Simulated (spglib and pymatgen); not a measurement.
## YB$_{4}$Mo in Pbam

Space group Pbam (No. 55); a = 6.0276 Å, b = 11.6419 Å, c = 3.6233 Å, α = β = γ = 90.00°

| atom | site | symmetry | x | y | z |
|---|---|---|---|---|---|
| Y | 4g | ..m | 0.1273 | 0.1496 | 0.0000 |
| B | 4h | ..m | 0.4763 | 0.1932 | 0.5000 |
| B | 4h | ..m | 0.3863 | 0.0474 | 0.5000 |
| B | 4h | ..m | 0.2863 | 0.3141 | 0.5000 |
| B | 4h | ..m | 0.3662 | 0.4681 | 0.5000 |
| Mo | 4g | ..m | 0.1288 | 0.4170 | 0.0000 |

Problem. Do the factor-group analysis of the Γ-point phonons.

Solution. Point group mmm, 24 atoms in the primitive cell, 72 modes. Γ = 12Ag + 12B1g + 6B2g + 6B3g + 6Au + 6B1u + 12B2u + 12B3u. Acoustic: B1u + B2u + B3u. IR active: 5B1u + 11B2u + 11B3u. Raman active: 12Ag + 12B1g + 6B2g + 6B3g. Silent: 6Au. (Labels as in phonopy's character tables, standard setting.)

Coordinates from mp-7691 of the Materials Project (computed, not measured). (spglib and pymatgen; tolerance 0.01 Å.)
